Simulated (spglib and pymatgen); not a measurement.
**RbCeF4 in Pnma**

```cif
data_Ce4F16Rb4
_chemical_formula_sum 'Rb4 Ce4 F16'
_space_group_name_H-M_alt 'Pnma'
_space_group_IT_number 62
_space_group_name_Hall '-P 2ac 2n'
_cell_length_a 6.43929
_cell_length_b 3.78401
_cell_length_c 16.10398
_cell_angle_alpha 90.000
_cell_angle_beta 90.000
_cell_angle_gamma 90.000
loop_
_atom_site_label
_atom_site_type_symbol
_atom_site_symmetry_multiplicity
_atom_site_Wyckoff_symbol
_atom_site_fract_x
_atom_site_fract_y
_atom_site_fract_z
_atom_site_occupancy
Rb1 Rb 4 c 0.22482 0.25000 0.20090 1
Ce1 Ce 4 c 0.24827 0.75000 0.44213 1
F1 F 4 c 0.10779 0.25000 0.36899 1
F2 F 4 c 0.13310 0.25000 0.53751 1
F3 F 4 c 0.00246 0.25000 0.05616 1
F4 F 4 c 0.09683 0.25000 0.81308 1
```

### Question
Do the factor-group analysis of the Γ-point phonons.

### Answer
Point group mmm, 24 atoms in the primitive cell, 72 modes. Γ = 12Ag + 6B1g + 12B2g + 6B3g + 6Au + 12B1u + 6B2u + 12B3u. Acoustic: B1u + B2u + B3u. IR active: 11B1u + 5B2u + 11B3u. Raman active: 12Ag + 6B1g + 12B2g + 6B3g. Silent: 6Au. (Labels as in phonopy's character tables, standard setting.)

Structure: Materials Project mp-1209496, relaxed with DFT. Analysis: spglib and pymatgen, 0.01 Å.
